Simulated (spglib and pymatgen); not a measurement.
## CeSiPt₃ in P4mm

Space group P4mm (No. 99); a = b = 4.077 Å, c = 5.493 Å, α = β = γ = 90.00°

```csv
atom,site,symmetry,x,y,z
Ce,1b,4mm,0.5000,0.5000,0.7218
Si,1a,4mm,0.0000,0.0000,0.0108
Pt,2c,2mm.,0.0000,0.5000,0.2377
Pt,1a,4mm,0.0000,0.0000,0.5923
```

All Ce atoms are moved by 0.15 Å along [111], the rest is kept.

**Question.** Give the symmetry of the changed crystal and its independent sites.

**Answer.** Monoclinic, point group m (order 2, from 8), Pearson symbol mS10. Geometry alone; nothing is said of energy. Sites in one of the equivalent settings:

Space group Cm (No. 8); a = 5.7655 Å, b = 5.7655 Å, c = 5.4926 Å, α = 90.00°, β = 90.00°, γ = 90.00°

```
atom  site  symmetry       x       y       z
----  ----  --------  ------  ------  ------
Ce      2a         m  0.0188  0.5000  0.7406
Si      2a         m  0.0000  0.0000  0.0108
Pt      4b         1  0.2500  0.2500  0.2377
Pt      2a         m  0.0000  0.0000  0.5923
```

Coordinates from mp-1207119 of the Materials Project (computed, not measured). (spglib and pymatgen; tolerance 0.01 Å.)
